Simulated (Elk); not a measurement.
Band structure of YbAgO2 (R-3m, 4 atoms in the cell).

```yaml
crystal:
  lattice:
    - [1.75374, 1.01252, 6.19957]
    - [-1.75374, 1.01252, 6.19957]
    - [0.00000, -2.02504, 6.19957]
  atoms:
    - { symbol: Yb, position: [0.50000, 0.50000, 0.50000] }
    - { symbol: Ag, position: [0.00000, 0.00000, 0.00000] }
    - { symbol: O, position: [0.89279, 0.89279, 0.89279] }
    - { symbol: O, position: [0.10721, 0.10721, 0.10721] }
```

Computed with PBEsol, spin-orbit coupling in second variation, all-electron FP-LAPW, Elk's shipped species files, default APW+lo basis run with Elk 10.2.4.

Settings: xctype = 22; spinorb = true; rgkmax = 7; stype = 0; swidth = 0.00734986 Ha; ngridk = 5 5 5; rmtscf = 0.8; lmaxi = 3; nempty = 10 per atom.

The starting cell comes from a database of computed structures (which also holds hypothetical and non-ambient phases and stackings), without a prior relaxation at this level. The f electrons are in the valence without U or exact exchange, which can misplace them near the Fermi level. Values depend on the basis (sphere radii, cutoffs, local orbitals), which need not be converged.

Levels in eV from the Fermi level, bands 53 to 60:
```csv
point,53,54,55,56,57,58,59,60
B,-0.25,-0.25,-0.09,-0.09,4.64,4.64,4.87,4.87
Z,0.11,0.11,0.25,0.25,3.68,3.68,3.98,3.98
Γ,-0.13,-0.13,0.05,0.05,2.15,2.15,5.99,5.99
X,-0.25,-0.25,-0.09,-0.09,4.55,4.55,5.00,5.00
```

Bands cross the Fermi level along this path, so the cell is metallic at this level.

The net moment of the cell came out as 0.00 μB.
